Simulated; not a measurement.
Planning a run of the program on LiGeN (P6_3mc). The input:

```yaml
crystal:
  lattice:
    - [2.9822844501, 0.0, 0.0]
    - [-1.491142225, 2.5827340951, 0.0]
    - [0.0, 0.0, 9.32526441]
  atoms:
    - { symbol: Li, position: [0.6666666667, 0.3333333333, 0.7429119731] }
    - { symbol: Li, position: [0.3333333333, 0.6666666667, 0.2429119731] }
    - { symbol: Ge, position: [0.0, 0.0, 0.4972297747] }
    - { symbol: Ge, position: [0.0, 0.0, 0.9972297747] }
    - { symbol: "N", position: [0.3333333333, 0.6666666667, 0.6044962521] }
    - { symbol: "N", position: [0.6666666667, 0.3333333333, 0.1044962521] }
kpoints:
  mp_grid: { grid: [6, 6, 2] }
  band_path:
    path:
      - [0.0, 0.0, 0.0]
      - [0.5, 0.0, 0.0]
      - [0.33333333, 0.33333333, 0.0]
      - [0.0, 0.0, 0.5]
      - [0.5, 0.0, 0.5]
      - [0.33333333, 0.33333333, 0.5]
      - [0.133333332, 0.133333332, 0.0]
      - [0.45, 0.0, 0.0]
    npoints: 1
hamiltonian:
  xc: hse06
  pseudopotentials: { kind: paw, paw: { folder: soft_1 } }
scf:
  occupations: { method: fixed }
  n_extra_bands: 6
output:
  eigenvalues: true
  write_density: true
  write_potential: true
  elf: true
  volumetric_format: npy
```

```sh
dft run input.yaml --threads 2 --pin off --max-ram 92160MiB --backend cuda --events-out ev --progress --plain --runs-dir out --devices 1 --max-vram 13GiB
```

Question: Estimate wall time and host memory on 1 × NVIDIA H100 80GB HBM3 (shared by 6 runs) with 2 threads of AMD EPYC 7R13 (Zen 3), shared host.

It took 27 s; on shared hardware allow 13 s to 54 s. Peak host memory was 1.3 GiB. The sizes that set the cost: 1375 plane waves a state, 14 irreducible k points and 15 SCF cycles.

Exact exchange couples every pair of k points and filled bands, so it costs far more than a semilocal run.

[Paths, hosts, dates, memory and timing lines, banners, echoed tables and standing remarks are left out of the program output.]

[Logs are printed without paths, hosts, clocks, repeated set-up lines and the standing remarks that a program may print on its own settings, such as how far it seeks lower states.]

[Runs of the session that timed out or met a known fault of the program may be left out.]

[Cells called generated may have been cut or substituted from an entry of the Crystallography Open Database or the Materials Project.]

[Hosts, paths, dates, database ids (printed as entryN), source tags and the programs' standing remarks are cut or masked in the printed files.]
